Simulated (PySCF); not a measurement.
Gas-phase reaction: 2 Al(CH3)3 + 2 C3H4 (cyclic) → 2 AlH + 3 C4H8 (trans-2-butene)

Method: PySCF energies plus ideal-gas RRHO corrections (1 bar). † marks an energy on the PBE0/def2-TZVP geometry and frequencies; other levels use their own. 6-31G* has spherical d functions here. All species are closed-shell singlets. B3LYP is the form with VWN-RPA correlation.

| level | ΔH°(298 K), kJ |
|---|---|
| B3LYP/6-31G* | ? |
| B3LYP/def2-TZVP† | ? |
| HF/def2-TZVP† | -70 |
| PBE/def2-TZVP† | 33 |
| PBE0/def2-QZVP† | ? |
| PBE0/def2-TZVP | 33 |

### Question
What belongs in the gaps?

### Answer

- B3LYP/6-31G*, ΔH°(298 K), kJ: -58
- B3LYP/def2-TZVP†, ΔH°(298 K), kJ: -6
- PBE0/def2-QZVP†, ΔH°(298 K), kJ: 42
